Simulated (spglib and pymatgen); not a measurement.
Space group Imm2 (No. 44); a = 3.9859 Å, b = 11.7249 Å, c = 5.5363 Å, α = β = γ = 90.00°

| atom | site | symmetry | x | y | z |
|---|---|---|---|---|---|
| Cu | 4d | m.. | 0.0000 | 0.1669 | 0.2616 |
| Ge | 2b | mm2 | 0.0000 | 0.5000 | 0.2332 |
| Se | 4d | m.. | 0.5000 | 0.1700 | 0.4993 |
| Se | 2a | mm2 | 0.0000 | 0.0000 | 0.0070 |

Task: Decompose the zone-centre vibrations into irreducible representations and say which are IR or Raman active.

Result: Point group mm2, 6 atoms in the primitive cell, 18 modes. Γ = 6A1 + 2A2 + 4B1 + 6B2. Acoustic: A1 + B1 + B2. IR active: 5A1 + 3B1 + 5B2. Raman active: 5A1 + 2A2 + 3B1 + 5B2. Silent: none. (Labels as in phonopy's character tables, standard setting.)

The structure is the DFT-relaxed one (GGA, GGA+U or r2SCAN) of Materials Project entry mp-4728. Worked out with spglib and pymatgen to 0.01 Å.
